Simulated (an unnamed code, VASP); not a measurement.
# GeICl (1T-GeClI bilayer, AA): VASP beside the unnamed code, part 2 of 2

Wanted: the spread between two codes on one cell, functional and k mesh. Of the first pair: The structure shown is the start of the unnamed-code relaxation below; VASP solves that cell, so the two are compared at the walk's first step.

VASP 6.6.1 and the unnamed code.

So far: The starting structure; the unnamed code: relaxation, PBE with D3(BJ); VASP: single point, PBE with D3(BJ), start cell, pair 1.

### Step 3. VASP: single point, PBE with D3(BJ), start cell, pair 1 (continued)

Level of this step: PBE with D3(BJ); plane waves and PAW (I, Ge_d, Cl) (VASP).

Numbers of over 12 decimals in the logs are rounded to 6 here.

From OUTCAR (step 3):

```text
ion  position               nearest neighbor table
   1  0.667  0.333  0.416-   3 2.55   3 2.55   3 2.55
   2  0.667  0.333  0.534-   4 2.55   4 2.55   4 2.55
   3  0.000  0.000  0.446-   5 2.31   5 2.31   5 2.31   1 2.55   1 2.55   1 2.55
   4  0.000  0.000  0.565-   6 2.31   6 2.31   6 2.31   2 2.55   2 2.55   2 2.55
   5  0.333  0.667  0.466-   3 2.31   3 2.31   3 2.31
   6  0.333  0.667  0.584-   4 2.31   4 2.31   4 2.31

  LATTYP: Found a hexagonal cell.
 ALAT       =     3.6842700000
 C/A-ratio  =    12.6488015265

 Subroutine GETGRP returns: Found  6 space group operations
 (whereof  6 operations were pure point group operations)

The static configuration has the point symmetry C_3v.

 Found     19 irreducible k-points:

   k-points           NKPTS =     19   k-points in BZ     NKDIM =     19   number of bands    NBANDS=     34

   dimension x,y,z NGX =    24 NGY =   24 NGZ =  320
   dimension x,y,z NGXF=    48 NGYF=   48 NGZF=  640

   ENCUT  =  410.0 eV  30.13 Ry    5.49 a.u.   6.08  6.08 76.94*2*pi/ulx,y,z

   NELECT =      56.0000    total number of electrons

 k-points in reciprocal lattice and weights: Automatic mesh
   0.00000000  0.00000000  0.00000000       0.007
   0.08333333  0.00000000  0.00000000       0.042
   0.16666667  0.00000000  0.00000000       0.042
   0.25000000  0.00000000  0.00000000       0.042
   0.33333333  0.00000000  0.00000000       0.042
   0.41666667  0.00000000  0.00000000       0.042
   0.50000000  0.00000000  0.00000000       0.021
   0.08333333  0.08333333  0.00000000       0.042
   0.16666667  0.08333333  0.00000000       0.083
[...]
0.33333333  0.25000000  0.00000000       0.083
   0.33333333  0.33333333  0.00000000       0.014

 dipolmoment           0.000000      0.000000     -0.006005 electrons x Angstroem

 average (electrostatic) potential at core
       1 -98.5954       2 -98.6147       3 -81.1630       4 -81.1893       5 -98.7646
       6 -98.7911

 E-fermi :  -0.8043

 k-point     1 :       0.0000    0.0000    0.0000
  band No.  band energies     occupation
    ...
     24      -4.2873      2.00000
     25      -4.2470      2.00000
     26      -4.2470      2.00000
     27      -2.9650      2.00000
     28      -2.7269      2.00000
     29      -0.4047      0.00068
     30      -0.3680      0.00032
     31       0.7073      0.00000
     32       0.7073      0.00000
     33       0.8591      0.00000
    ...

 k-point     2 :       0.0833    0.0000    0.0000
  band No.  band energies     occupation
    ...
     24      -4.5943      2.00000
     25      -4.2600      2.00000
     26      -4.2215      2.00000
     27      -2.5944      2.00000
     28      -2.4421      2.00000
     29      -0.0550      0.00000
     30      -0.0231      0.00000
     31       0.7931      0.00000
     32       0.8546      0.00000
     33       0.8637      0.00000
    ...

 k-point     3 :       0.1667    0.0000    0.0000
  band No.  band energies     occupation
    ...
     24      -4.4793      2.00000
     25      -4.2525      2.00000
     26      -4.1964      2.00000
     27      -2.1405      2.00000
     28      -2.1113      2.00000
     29      -0.0525      0.00000
     30       0.0669      0.00000
     31       1.3303      0.00000
     32       1.4865      0.00000
     33       1.7342      0.00000
    ...

 Edisp (eV)   -1.80822

  Total      31.47790    31.47789    24.94631    -0.00000     0.00000     0.00000
  in kB      92.06235    92.06232    72.95963    -0.00000     0.00000     0.00000
  external pressure =       85.69 kB  Pullay stress =        0.00 kB

  energy-cutoff  :      410.00
  volume of cell :      547.82
      direct lattice vectors                 reciprocal lattice vectors
     3.684270000  0.000000000  0.000000000     0.271424190  0.156706849  0.000000000
    -1.842135000  3.190671000  0.000000000     0.000000000  0.313413699  0.000000000
     0.000000000  0.000000000 46.601600000     0.000000000  0.000000000  0.021458491

 POSITION                                       TOTAL-FORCE (eV/Angst)
 -----------------------------------------------------------------------------------
      1.84214      1.06356     19.40000         0.000000     -0.000000     -5.910433
      1.84214      1.06356     24.90080         0.000000     -0.000000     -5.900804
      0.00000      0.00000     20.80637        -0.000000     -0.000000      1.272794
      0.00000      0.00000     26.30717        -0.000000      0.000000      1.173352
     -0.00000      2.12711     21.70080         0.000000      0.000000      4.618286
     -0.00000      2.12711     27.20160        -0.000000     -0.000000      4.746806
 -----------------------------------------------------------------------------------
    total drift:                               -0.000001      0.000005     -0.000023

  FREE ENERGIE OF THE ION-ELECTRON SYSTEM (eV)
  ---------------------------------------------------
  free  energy   TOTEN  =       -13.7809615022 eV

  energy  without entropy=      -13.7809549076  energy(sigma->0) =      -13.78095820

 vacuum level on the upper side and lower side of the slab         2.728         2.820

 total charge
# of ion       s       p       d       tot
------------------------------------------
    1        1.518   2.857   0.086   4.461
    2        1.519   2.858   0.086   4.464
    3        1.419   0.950  10.185  12.554
    4        1.419   0.949  10.185  12.554
    5        1.623   3.572   0.000   5.195
    6        1.622   3.573   0.000   5.195
--------------------------------------------------
tot          9.121  14.758  20.543  44.422

[... 3 further parts left out ...]
```

### Step 4. Comparison

Known differences besides the potentials themselves: the unnamed code cuts the interaction across the vacuum, VASP repeats the sheet with a dipole correction (LDIPOL); the data sets hold 76 valence electrons in the unnamed code (on its default PAW (the set named soft_2) files) and 56 in VASP; the cutoff is 420 eV in the unnamed code and 410 eV in VASP. Total energies have different zeros and are not compared.

Forces (eV/Å; atoms numbered as in POSCAR):

```
atom       unnamed x, y, z          VASP x, y, z
  I1  0.000, 0.000, -5.904  0.000, 0.000, -5.910
  I2  0.000, 0.000, -5.895  0.000, 0.000, -5.901
 Ge3   0.000, 0.000, 1.276   0.000, 0.000, 1.273
 Ge4   0.000, 0.000, 1.177   0.000, 0.000, 1.173
 Cl5   0.000, 0.000, 4.609   0.000, 0.000, 4.618
 Cl6   0.000, 0.000, 4.737   0.000, 0.000, 4.747
```

The forces differ by 3.9 meV/Å r.m.s., which is 0.2 % of the r.m.s. force of 2.545 eV/Å (both taken over all components). Where the cell holds vacuum, a pressure given here is an average over it and none of the material.

### Step 5. The unnamed code: relaxation, PBE with D3(BJ)

This run makes the geometry at which the two programs are then compared.

The structure compared here is the end of the unnamed-code relaxation.

This is the run of step 2 again, met here at its other cell.

### Step 6. VASP: single point, PBE with D3(BJ), relaxed cell, pair 2

The same cell, functional, mesh and smearing now go to VASP, with its own data sets.

INCAR

```
SYSTEM = GeICl
PREC = Accurate
ENCUT = 410
EDIFF = 1E-06
NELM = 120
ISMEAR = -1
SIGMA = 0.05
LREAL = .FALSE.
ALGO = Normal
GGA = PE
IVDW = 12
NBANDS = 34
LORBIT = 11
LWAVE = .FALSE.
LCHARG = .FALSE.
ISIF = 2
LDIPOL = .TRUE.
IDIPOL = 3
DIPOL = 0.5 0.5 0.502
LVHAR = .TRUE.
LASPH = .TRUE.
GGA_COMPAT = .FALSE.
EFERMI = MIDGAP
NELMDL = -8
KPAR = 2
```

POSCAR

```
GeICl
1.0
    4.0688086431      0.0000000000      0.0000000000
   -2.0344043215      3.5236916480      0.0000000000
    0.0000000000      0.0000000000     46.6016002685
I Ge Cl
2 2 2
Direct
    0.6666666667      0.3333333333      0.3974022320
    0.6666666667      0.3333333333      0.5341471131
    0.0000000000      0.0000000000      0.4369778431
    0.0000000000      0.0000000000      0.5737185495
    0.3333333333      0.6666666667      0.4659130589
    0.3333333333      0.6666666667      0.6028267865
```

KPOINTS

```
Automatic mesh
0
Gamma
12 12 1
0 0 0
```

PAW data sets: I, Ge_d and Cl (PBE family, release 64).

On the command line:

```bash
$ mpirun -np 2 vasp_std
```

Log:

```text
[... set-up lines as in an earlier step ...]
 entering main loop
       N       E                     dE             d eps       ncg     rms          rms(c)
DAV:   1     0.447292097393E+03    0.44729E+03   -0.20937E+04  1492   0.129E+03
DAV:   2     0.622723706917E+02   -0.38502E+03   -0.37670E+03  1820   0.268E+02
DAV:   3    -0.150853679616E+02   -0.77358E+02   -0.76658E+02  1688   0.135E+02
DAV:   4    -0.193007915145E+02   -0.42154E+01   -0.41802E+01  1574   0.394E+01
[...]
DAV:  23    -0.189508032056E+02   -0.82446E-05   -0.65911E-07   984   0.221E-03    0.617E-04
DAV:  24    -0.189508052766E+02   -0.20710E-05   -0.10790E-07   958   0.122E-03    0.415E-04
DAV:  25    -0.189508059638E+02   -0.68722E-06   -0.14799E-08   662   0.753E-04
   1 F= -.20253535E+02 E0= -.20253535E+02  d E =-.523762E-09
```

OUTCAR, selected parts (step 6):

```text
 Edisp (eV)   -1.30273

  Total      -0.14084    -0.14084    -0.13084    -0.00000     0.00000     0.00000
  in kB      -0.33773    -0.33773    -0.31376    -0.00000     0.00000     0.00000
  external pressure =       -0.33 kB  Pullay stress =        0.00 kB

 POSITION                                       TOTAL-FORCE (eV/Angst)
 -----------------------------------------------------------------------------------
      2.03440      1.17456     18.51958         0.000000     -0.000000     -0.003391
      2.03440      1.17456     24.89211         0.000000     -0.000000     -0.003472
      0.00000      0.00000     20.36387         0.000000     -0.000000     -0.001974
      0.00000      0.00000     26.73620        -0.000000     -0.000000      0.002456
     -0.00000      2.34913     21.71229        -0.000000      0.000000      0.003041
     -0.00000      2.34913     28.09269         0.000000     -0.000000      0.003340
 -----------------------------------------------------------------------------------
    total drift:                                0.000001     -0.000000     -0.000166

  FREE ENERGIE OF THE ION-ELECTRON SYSTEM (eV)
  ---------------------------------------------------
  free  energy   TOTEN  =       -20.2535349056 eV

  energy  without entropy=      -20.2535349050  energy(sigma->0) =      -20.25353491

[... 1 part as in an earlier step ...]

[... 2 further parts left out ...]
[key lines of the parts left out:]
E-fermi :  -2.7120
```

### Step 7. Differences

What differs besides the data sets and the points named for the pairs above, as far as they apply: the data sets hold 76 valence electrons in the unnamed code (on its default PAW (the set named soft_2) files) and 56 in VASP. Total energies have different zeros and are not compared.

Both answers:

```
              quantity  unnamed  VASP  difference
gap on the k mesh (eV)   1.952  1.956      -0.004
```

The largest component of a force difference here is 4 meV/Å. A gap on the mesh is an upper bound, since the band edges may lie between its points. Where the cell holds vacuum, a pressure given here is an average over it and none of the material.

### Step 8. Outcome

```json
{
  "r.m.s. force difference (single point, PBE with D3(BJ), start cell, pair 1)": "0.15 % of the r.m.s. force",
  "difference in gap on the k mesh (single point, PBE with D3(BJ), relaxed cell, pair 2)": "-0.0039 eV"
}
```

In words: The r.m.s. force difference is 0.15 % of the r.m.s. force (single point, PBE with D3(BJ), start cell, pair 1), within the 3 % picked in this series as the mark of a large difference. The data sets hold unlike numbers of valence electrons (76 in the unnamed code and 56 in VASP), so part of the differences may come from the potentials. How closely two codes agree says nothing of how well the functional describes the real material.

[Lines on the potential files, build, host, timing and source positions are cut from VASP's logs without a mark.]

[Logs are printed without paths, hosts, clocks, repeated set-up lines and the standing remarks that a program may print on its own settings, such as how far it seeks lower states.]

[Hosts, paths, dates, database ids (printed as entryN), source tags and the programs' standing remarks are cut or masked in the printed files.]

[VASP runs that did not converge can be left out without a line of their own.]
